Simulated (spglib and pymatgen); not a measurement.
## SrGe3Ir structure problem

A powder of SrGe₃Ir is tetragonal.

Simulated powder pattern, Ag Kα, λ = 0.560885 Å (kinematic, ideal powder, no thermal factors, no anomalous dispersion; the 18 strongest lines at most, above 1 %, up to 2θ = 30°):

| 2θ (°) | I/Imax (%) |
|---|---|
| 6.36 | 26 |
| 7.85 | 71 |
| 10.16 | 39 |
| 11.96 | 97 |
| 12.00 | 76 |
| 14.39 | 100 |
| 16.32 | 58 |
| 16.41 | 24 |
| 17.51 | 34 |
| 18.75 | 59 |
| 20.40 | 38 |
| 21.74 | 27 |
| 22.73 | 32 |
| 23.71 | 15 |
| 23.73 | 23 |
| 26.24 | 29 |
| 27.84 | 18 |
| 29.98 | 20 |

Question: What lattice and cell parameters give these lines?

Answer: Centring I, a = b = 4.479 Å, c = 10.108 Å, α = β = γ = 90.00°. Lines: 6.36° (002), 7.85° (101), 10.16° (110), 11.96° (103), 12.00° (112), 14.39° (200), 16.32° (114), 16.41° (211), 17.51° (105), 18.75° (213), 20.40° (220), 21.74° (116), 22.73° (215), 23.71° (303), 23.73° (312), 26.24° (314), 27.84° (323), 29.98° (316). The structure behind the pattern has space group I4mm (No. 107); the lines alone need not fix it.

Structure: Materials Project mp-1068235, relaxed with DFT. Analysis: spglib and pymatgen, 0.01 Å.
